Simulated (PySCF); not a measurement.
PySCF job for Si(CCH)2(H)(OH) (C₄H₄OSi), SMILES C#C[SiH](O)C#C, PBE-D3(BJ)/def2-SVP. Coordinates come from a PBE-D3(BJ)/def2-SVP optimisation. This is a generated structure with no PubChem entry under its InChIKey; it may be hypothetical. The values are those of a single conformer.

```python
import numpy as np
from pyscf import gto, scf, dft, df
from pyscf.hessian import thermo

mol = gto.M(
    atom='''
    Si   -0.43026706    0.47498279    0.00000000
    O     0.42737069    1.91373400   -0.00000001
    C    -0.04137451   -0.54458368    1.48175590
    C     0.22238839   -1.20995287    2.48090445
    C    -0.04137451   -0.54458368   -1.48175589
    C     0.22238838   -1.20995287   -2.48090445
    H    -1.86709931    0.87485365    0.00000000
    H     1.39593895    1.81616980   -0.00000001
    H     0.45188356   -1.79810796    3.36040114
    H     0.45188356   -1.79810798   -3.36040112
    ''',
    basis='def2-SVP',
    charge=0,
    spin=0,
    max_memory=1600,
    verbose=3,
)
mf = dft.RKS(mol, xc='pbe').density_fit(auxbasis='def2-universal-jkfit')
mf.disp = 'd3bj'
mf.grids.level = 3
mf.conv_tol = 1e-11
mf.max_cycle = 100
mf.kernel()

# [left out here: the lines that compute and print the analytic Hessian (its translational invariance restored by hand, since the grid's response is missing), thermochemistry and intensities]
```

Log of the run:

```
converged SCF energy = -518.775502606873

WARN: DFTD3 does not support analytical Hessian, using finite difference


WARN: Mole.unit (angstrom) is changed to Bohr

Mode                                 0                   1                   2
Irrep
Freq [cm^-1]                       90.4938            130.7103            140.8298
Reduced mass [au]                   4.2511              2.1788              4.0172
Force const [Dyne/A]                0.0205              0.0219              0.0469
Char temp [K]                     130.2005            188.0630            202.6227
Normal mode                   x     y     z       x     y     z       x     y     z
       0  Si                 0.01 -0.06  0.00   -0.00  0.00 -0.04    0.07 -0.01 -0.00
       1   O                 0.01 -0.06 -0.00    0.00 -0.00  0.13   -0.08  0.08  0.00
       2   C                 0.01 -0.01  0.03   -0.04 -0.01 -0.04    0.09  0.00  0.01
       3   C                -0.02  0.11  0.12    0.05  0.07 -0.01   -0.10 -0.04  0.03
       4   C                 0.01 -0.01 -0.03    0.04  0.01 -0.04    0.09  0.00 -0.01
       5   C                -0.02  0.11 -0.12   -0.05 -0.07 -0.01   -0.10 -0.04 -0.03
       6   H                 0.01 -0.07  0.00   -0.00  0.00 -0.14    0.04 -0.13 -0.00
       7   H                 0.01 -0.06 -0.00    0.00 -0.00  0.58   -0.07  0.20  0.00
       8   H                -0.04  0.21  0.19    0.11  0.14  0.01   -0.24 -0.07  0.04
       9   H                -0.04  0.21 -0.19   -0.11 -0.14  0.01   -0.24 -0.07 -0.04
Mode                                 3                   4                   5
Irrep
Freq [cm^-1]                      212.8164            240.6956            347.1080
Reduced mass [au]                   2.4846              2.1888              5.0517
Force const [Dyne/A]                0.0663              0.0747              0.3586
Char temp [K]                     306.1954            346.3074            499.4111
Normal mode                   x     y     z       x     y     z       x     y     z
       0  Si                -0.00  0.00 -0.00   -0.00  0.00 -0.00    0.00 -0.00  0.03
       1   O                 0.00  0.00  0.07    0.00 -0.00  0.04    0.00 -0.00 -0.13
       2   C                 0.05 -0.10 -0.08   -0.14 -0.00  0.03   -0.07 -0.13 -0.02
       3   C                -0.02  0.05  0.04    0.05  0.01 -0.02    0.02 -0.01  0.04
       4   C                -0.05  0.10 -0.08    0.14  0.00  0.03    0.07  0.13 -0.02
       5   C                 0.02 -0.05  0.04   -0.05 -0.01 -0.02   -0.02  0.01  0.04
       6   H                -0.00  0.00  0.13   -0.00  0.00 -0.14   -0.00 -0.00  0.04
       7   H                 0.00 -0.00 -0.48   -0.00 -0.00 -0.55    0.00 -0.00  0.30
       8   H                -0.07  0.17  0.13    0.20  0.01 -0.05    0.09  0.08  0.09
       9   H                 0.07 -0.17  0.13   -0.20 -0.01 -0.05   -0.09 -0.08  0.09
Mode                                 6                   7                   8
Irrep
Freq [cm^-1]                      373.6536            402.6641            581.7250
Reduced mass [au]                   6.0284              6.0319              8.1979
Force const [Dyne/A]                0.4959              0.5762              1.6345
Char temp [K]                     537.6043            579.3440            836.9727
Normal mode                   x     y     z       x     y     z       x     y     z
       0  Si                -0.03 -0.03 -0.00   -0.08  0.01  0.00   -0.07  0.08 -0.00
       1   O                 0.01 -0.06  0.00    0.02 -0.06 -0.00    0.03  0.06  0.00
       2   C                 0.04  0.14  0.11    0.12  0.00 -0.10    0.05 -0.07  0.06
       3   C                -0.00 -0.03  0.01   -0.03  0.03 -0.04    0.02 -0.06  0.10
       4   C                 0.04  0.14 -0.11    0.12  0.00  0.10    0.05 -0.07 -0.06
       5   C                -0.00 -0.03 -0.01   -0.03  0.03  0.04    0.02 -0.06 -0.10
       6   H                -0.05 -0.10 -0.00   -0.09 -0.02  0.00   -0.05  0.14 -0.00
       7   H                 0.00 -0.15 -0.00    0.01 -0.23  0.00    0.02 -0.10 -0.00
       8   H                -0.03 -0.15 -0.07   -0.13  0.06  0.00    0.02 -0.06  0.10
       9   H                -0.03 -0.15  0.07   -0.13  0.06 -0.00    0.02 -0.06 -0.10
Mode                                 9                  10                  11
Irrep
Freq [cm^-1]                      650.7120            694.5139            695.7520
Reduced mass [au]                   5.1233              1.2978              1.2854
Force const [Dyne/A]                1.2781              0.3688              0.3666
Char temp [K]                     936.2297            999.2509           1001.0322
Normal mode                   x     y     z       x     y     z       x     y     z
       0  Si                 0.00 -0.00 -0.12   -0.00  0.00 -0.01    0.00 -0.00 -0.00
       1   O                -0.00 -0.00  0.01    0.00  0.00  0.00   -0.00 -0.01  0.00
       2   C                 0.03 -0.04  0.07    0.02 -0.03 -0.02    0.02 -0.02 -0.02
       3   C                 0.02 -0.06  0.08   -0.04  0.06  0.06   -0.05  0.06  0.05
       4   C                -0.03  0.04  0.07   -0.02  0.03 -0.02    0.02 -0.02  0.02
       5   C                -0.02  0.06  0.08    0.04 -0.06  0.06   -0.05  0.06 -0.05
       6   H                 0.00 -0.00 -0.34   -0.00  0.00 -0.07    0.00 -0.01 -0.00
       7   H                -0.00  0.00 -0.04   -0.00 -0.00 -0.01    0.00  0.02 -0.00
       8   H                -0.00 -0.03  0.12    0.30 -0.41 -0.34    0.30 -0.41 -0.35
       9   H                 0.00  0.03  0.12   -0.30  0.41 -0.34    0.30 -0.40  0.35
Mode                                12                  13                  14
Irrep
Freq [cm^-1]                      707.8950            708.1280            772.8285
Reduced mass [au]                   1.2935              1.2919              1.3095
Force const [Dyne/A]                0.3819              0.3817              0.4608
Char temp [K]                    1018.5033           1018.8386           1111.9281
Normal mode                   x     y     z       x     y     z       x     y     z
       0  Si                 0.00 -0.00  0.00    0.00 -0.00 -0.00    0.01 -0.02  0.00
       1   O                 0.00  0.00 -0.00    0.00  0.00  0.00    0.04  0.11 -0.00
       2   C                 0.03  0.02  0.00    0.03  0.02  0.00   -0.02 -0.01 -0.00
       3   C                -0.08 -0.05 -0.01   -0.08 -0.05 -0.01   -0.00  0.00 -0.01
       4   C                -0.03 -0.02  0.00    0.03  0.02 -0.00   -0.02 -0.01  0.00
       5   C                 0.08  0.05 -0.01   -0.08 -0.05  0.01   -0.00  0.00  0.01
       6   H                 0.00  0.00  0.01    0.01  0.02 -0.00   -0.16 -0.61 -0.00
       7   H                 0.00  0.00  0.01    0.00  0.02 -0.00   -0.01 -0.59 -0.00
       8   H                 0.52  0.32  0.07    0.52  0.32  0.08    0.03  0.01 -0.01
       9   H                -0.52 -0.32  0.07    0.52  0.32 -0.08    0.03  0.01  0.01
Mode                                15                  16                  17
Irrep
Freq [cm^-1]                      786.6321            858.0944            894.9951
Reduced mass [au]                   1.2391              1.5654              2.3448
Force const [Dyne/A]                0.4517              0.6791              1.1066
Char temp [K]                    1131.7884           1234.6069           1287.6987
Normal mode                   x     y     z       x     y     z       x     y     z
       0  Si                -0.00 -0.00 -0.07    0.01  0.08 -0.00   -0.07 -0.08  0.00
       1   O                 0.00  0.00  0.01    0.00 -0.10 -0.00    0.11  0.09  0.00
       2   C                -0.03  0.01  0.02   -0.01 -0.01  0.00    0.01  0.01 -0.00
       3   C                 0.00 -0.01  0.02    0.00 -0.01  0.01   -0.00  0.01 -0.01
       4   C                 0.03 -0.01  0.02   -0.01 -0.01 -0.00    0.01  0.01  0.00
       5   C                -0.00  0.01  0.02    0.00 -0.01 -0.01   -0.00  0.01  0.01
       6   H                -0.00 -0.00  0.89   -0.20 -0.66  0.00   -0.08 -0.15 -0.00
       7   H                -0.00 -0.00  0.04    0.03  0.38  0.00    0.15  0.59 -0.00
       8   H                 0.04 -0.04 -0.01    0.01  0.01  0.02   -0.02 -0.00 -0.01
       9   H                -0.04  0.04 -0.01    0.01  0.01 -0.02   -0.02 -0.00  0.01
Mode                                18                  19                  20
Irrep
Freq [cm^-1]                     2084.6468           2085.1327           2230.3578
Reduced mass [au]                   5.9395              5.9340              1.0412
Force const [Dyne/A]               15.2077             15.2007              3.0517
Char temp [K]                    2999.3426           3000.0418           3208.9883
Normal mode                   x     y     z       x     y     z       x     y     z
       0  Si                 0.00 -0.01  0.00   -0.00  0.00  0.01    0.03 -0.01  0.00
       1   O                 0.00 -0.00 -0.00   -0.00 -0.00  0.00    0.00 -0.00 -0.00
       2   C                -0.03  0.08 -0.12   -0.03  0.08 -0.12    0.00 -0.00  0.00
       3   C                 0.03 -0.06  0.10    0.03 -0.06  0.10   -0.00  0.00 -0.00
       4   C                -0.03  0.08  0.12    0.03 -0.08 -0.12    0.00 -0.00 -0.00
       5   C                 0.03 -0.06 -0.10   -0.03  0.06  0.10   -0.00  0.00  0.00
       6   H                -0.02  0.00  0.00    0.00 -0.00  0.01   -0.94  0.26  0.00
       7   H                 0.00  0.00 -0.00   -0.00 -0.00 -0.00    0.00  0.00 -0.00
       8   H                 0.05 -0.12  0.17    0.05 -0.12  0.18   -0.00  0.00 -0.00
       9   H                 0.05 -0.12 -0.17   -0.05  0.12  0.18   -0.00  0.00  0.00
Mode                                21                  22                  23
Irrep
Freq [cm^-1]                     3388.7419           3388.9696           3760.1021
Reduced mass [au]                   1.1570              1.1567              1.0666
Force const [Dyne/A]                7.8283              7.8275              8.8851
Char temp [K]                    4875.6450           4875.9727           5409.9497
Normal mode                   x     y     z       x     y     z       x     y     z
       0  Si                 0.00 -0.00  0.00   -0.00  0.00  0.00    0.00 -0.00  0.00
       1   O                -0.00  0.00 -0.00    0.00 -0.00 -0.00    0.06 -0.00 -0.00
       2   C                -0.00  0.01 -0.02    0.00 -0.01  0.02   -0.00 -0.00 -0.00
       3   C                 0.02 -0.04  0.06   -0.02  0.04 -0.06    0.00 -0.00  0.00
       4   C                 0.00 -0.01 -0.02    0.00 -0.01 -0.02   -0.00 -0.00  0.00
       5   C                -0.02  0.04  0.06   -0.02  0.04  0.06    0.00 -0.00 -0.00
       6   H                 0.00  0.00 -0.00   -0.00 -0.00 -0.00   -0.00  0.00  0.00
       7   H                 0.00 -0.00  0.00   -0.00  0.00  0.00   -0.96  0.07  0.00
       8   H                -0.14  0.36 -0.53    0.14 -0.35  0.53   -0.00  0.00 -0.00
       9   H                 0.14 -0.35 -0.53    0.14 -0.36 -0.53   -0.00  0.00  0.00
temperature 298.1500 [K]
pressure 101325.00 [Pa]
Rotational constants [GHz] 3.79793 2.11815 1.48121
Symmetry number 1
Zero-point energy (ZPE) 0.05975 [Eh]   156879.465 [J/mol]
                           tot       elec      trans        rot        vib
Entropy [J/mol/K]       361.969      0.000    165.692    115.861     80.416
Cv [J/mol/K]            115.832      0.000     12.472     12.472     90.889
Cp [J/mol/K]            124.147      0.000     20.786     12.472     90.889
Internal energy [J/mol]                      3718.434   3718.434 170475.602
Internal energy [Eh]   -518.70774  -518.77550
Enthalpy [J/mol]                             6197.391   3718.434 170475.602
Enthalpy [Eh]          -518.70680
Gibbs free energy [J/mol]                  -43203.597 -30825.571 146499.510
Gibbs free energy [Eh] -518.74790
mode   freq/cm-1   IR/(km/mol)
   1       90.49         1.092
   2      130.71        15.172
   3      140.83         1.222
   4      212.82        20.834
   5      240.70        46.277
   6      347.11        66.655
   7      373.65        37.220
   8      402.66        53.346
   9      581.72        34.224
  10      650.71        89.109
  11      694.51        21.449
  12      695.75        39.072
  13      707.89         1.786
  14      708.13        53.746
  15      772.83        39.018
  16      786.63       237.357
  17      858.09       333.150
  18      895.00        15.196
  19     2084.65        26.615
  20     2085.13        63.919
  21     2230.36        80.837
  22     3388.74        66.348
  23     3388.97        28.159
  24     3760.10        80.720
max |gradient| / (hartree/bohr): 3.975202118644495e-05
APT charges: [ 1.8265 -0.8257 -0.5459 -0.183  -0.5459 -0.183  -0.2706  0.3008  0.2134
  0.2134]
```

The run converged.

Cost: around 2.9 core-minutes (rough).
